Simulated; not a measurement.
C$_{3}$H$_{9}$O (SMILES CC(C)[OH2+]), charge +1, singlet, at a GFN2-xTB geometry. Base run: CCSD/def2-SVP.

The program was given this input:
Input for the program:
```yaml
crystal:
  periodic: [false, false, false]
  atoms:
    - {symbol: O, position_ang: [0.08715392, 1.33685572, -0.19631696]}
    - {symbol: C, position_ang: [-0.00283550, -0.06602501, 0.39656215]}
    - {symbol: H, position_ang: [0.92922117, 1.77037076, 0.05471356]}
    - {symbol: H, position_ang: [0.00850047, 0.04352489, 1.48508442]}
    - {symbol: C, position_ang: [-1.31246006, -0.63431421, -0.08968521]}
    - {symbol: C, position_ang: [1.21739225, -0.80065399, -0.09929074]}
    - {symbol: H, position_ang: [-1.33230123, -0.68098198, -1.17526157]}
    - {symbol: H, position_ang: [1.22274367, -0.84897819, -1.18496275]}
    - {symbol: H, position_ang: [-2.16080137, -0.05243261, 0.26311362]}
    - {symbol: H, position_ang: [2.13726122, -0.33503360, 0.24679442]}
    - {symbol: H, position_ang: [-1.42698001, -1.64464911, 0.29232962]}
    - {symbol: H, position_ang: [1.20152459, -1.81747536, 0.28234952]}
    - {symbol: H, position_ang: [-0.68898007, 1.87676876, 0.06085766]}
basis:
  gaussian:
    orbitals: def2-SVP
total_charge: 1
magnetization: {spin_polarized: false}
correlation: {method: ccsd}
```

Variants of this job, named by their change:

```tsv
change	ΔE vs base (kcal/mol)	MP2 correlation (Eh)	CC correlation without the perturbative part (Eh)	basis functions	core-seconds (rough)
base	0.000	-0.62122	-0.67341	101	8
method = bccd_t	-10.85	-0.62122	-0.67273	101	10
method = bccd	0.426	-0.62122	-0.67273	101	20
electrons = outside_noble_gas	0.000	-0.62122	-0.67341	101	7
accuracy = high	-0.001	-0.62122	-0.67341	101	30
reference functional = pbe0	1.53	-	-0.68706	101	10
diis_vectors = 4	0.000	-0.62122	-0.67341	101	10
method = ccsd_t	-10.82	-0.62122	-0.67341	101	10
fitting = cc-pVTZ-JKFIT (mean field), cc-pVTZ-RIFIT (correlation)	0.030	-0.62116	-0.67338	101	4
method = mp2	32.75	-0.62122	-	101	2
```
